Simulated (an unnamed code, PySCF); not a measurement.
Zero-point energy: BP86/def2-SVP against CCSD(T) for 12 period-2 species (kcal/mol; each level at its own relaxed geometries; PySCF for BP86/def2-SVP; the unnamed code for the rest; where no basis is named, def2-TZVP; correlated levels with the program's default frozen cores; DFT functionals carry a dispersion term only where D3 is named; B3LYP without a tag has the VWN-RPA local term).

| species | quantity | BP86/def2-SVP | B3LYP/6-31G* | CCSD(T) | BP86/def2-SVP − CCSD(T) |
|---|---|---|---|---|---|
| BH3, singlet | harmonic zero-point energy | 15.89 | 16.64 | 16.55 | -0.65 |
| methane, singlet | harmonic zero-point energy | 27.18 | 28.37 | 28.14 | -0.96 |
| [BH(NH2)]+, singlet | harmonic zero-point energy | 21.79 | 22.76 | 22.57 | -0.78 |
| ammonia, singlet | harmonic zero-point energy | 20.80 | 21.67 | 21.53 | -0.73 |
| C2H2, singlet | harmonic zero-point energy | 16.46 | 16.71 | 16.46 | 0.00 |
| [CH3]+, singlet | harmonic zero-point energy | 19.00 | 19.84 | 19.69 | -0.69 |
| BH2F, singlet | harmonic zero-point energy | 13.81 | 14.41 | 14.28 | -0.47 |
| [CHO]+, singlet | harmonic zero-point energy | 9.96 | 10.38 | 10.16 | -0.20 |
| methanol, singlet | harmonic zero-point energy | 31.08 | 32.29 | 32.28 | -1.20 |
| CH3F, singlet | harmonic zero-point energy | 23.77 | 24.79 | 24.79 | -1.02 |
| CH(OH), singlet | harmonic zero-point energy | 16.16 | 16.65 | 16.74 | -0.58 |
| [BH2]+, singlet | harmonic zero-point energy | 10.53 | 11.03 | 10.95 | -0.41 |

Over these rows BP86/def2-SVP lies above CCSD(T) in 0 and below it in 11. Mean signed difference -0.64 kcal/mol (median -0.67), mean absolute 0.64 kcal/mol. Range: -1.20 (methanol, singlet) to +0.00 (C2H2, singlet); the mean absolute value is 3.3 % of the mean CCSD(T) value. Mean absolute difference of the other levels: B3LYP/6-31G* 0.13. Closest to frozen-core CCSD(T)/def2-TZVP on these rows: B3LYP/6-31G* (levels within 20 % of the best count alike).

CCSD(T) is a level with limits of its own, so these are differences from it and not errors. How the rows were picked: each rests on the lowest structure that CCSD(T) found for a species, here main-group singlets alone, and only if it has the bonds drawn (isomer and cluster sets apart). 14 such values of this class stand on points that pass the checks (modes over 15 cm⁻¹, clear bonding, no singlet with degenerate open orbitals and, where defined, T1 under 0.022 for singlets or 0.03 for open shells and <S²> within 0.1 of the pure value); d metals and atoms beyond krypton are not taken. For 13 of them BP86/def2-SVP reaches like points (same bonds, angles within 12°, torsions within 30°, angle sums at three-coordinate atoms within 8°) that pass too; the other 1 are left out, so the spread may be understated. These 12, one a species, are a random draw from those not tabulated elsewhere. Differences are taken before rounding.

CH(OH), singlet: The log notes that the restricted HF determinant, a minimum among restricted ones, is lowered by spin polarisation, as is common in HF with low-lying triplets, stretched bonds or diradicals.
